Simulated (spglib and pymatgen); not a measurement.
Simulated powder pattern, Cu Kα, λ = 1.54184 Å (kinematic, ideal powder, no thermal factors, no anomalous dispersion; the 14 strongest lines at most, above 1 %, up to 2θ = 90°):

| 2θ (°) | I/Imax (%) |
|---|---|
| 28.43 | 31 |
| 32.33 | 100 |
| 33.03 | 38 |
| 33.86 | 31 |
| 40.52 | 46 |
| 41.22 | 13 |
| 42.67 | 24 |
| 46.60 | 19 |
| 53.80 | 15 |
| 55.55 | 15 |
| 58.30 | 15 |
| 58.84 | 13 |
| 65.02 | 14 |
| 84.17 | 12 |

Q: Which structure gives this pattern?
A) Ho3Co2Si7, Amm2 (No. 38), a = 4.0327 Å, b = 3.9761 Å, c = 24.5111 Å, α = β = γ = 90.00°
B) Ho2FeSi2, C2/m (No. 12), a = 10.4027 Å, b = 4.1147 Å, c = 9.8874 Å, α = γ = 90.00°, β = 119.45°
C) Ho2CoSi2, C2/m (No. 12), a = 10.3031 Å, b = 4.1319 Å, c = 9.9111 Å, α = γ = 90.00°, β = 119.13°
D) Ho4SiGe3, Pmm2 (No. 25), a = 3.8978 Å, b = 4.2376 Å, c = 10.5899 Å, α = β = γ = 90.00°

A: D, Ho4SiGe3, Pmm2 (No. 25), a = 3.8978 Å, b = 4.2376 Å, c = 10.5899 Å, α = β = γ = 90.00°

Other candidates: Ho3Co2Si7, DFT-relaxed, Materials Project mp-1212314; Ho2CoSi2, DFT-relaxed, Materials Project mp-1205777; Ho2FeSi2, DFT-relaxed, Materials Project mp-1207028.

Coordinates from mp-1223846 of the Materials Project (computed, not measured). (spglib and pymatgen; tolerance 0.01 Å.)
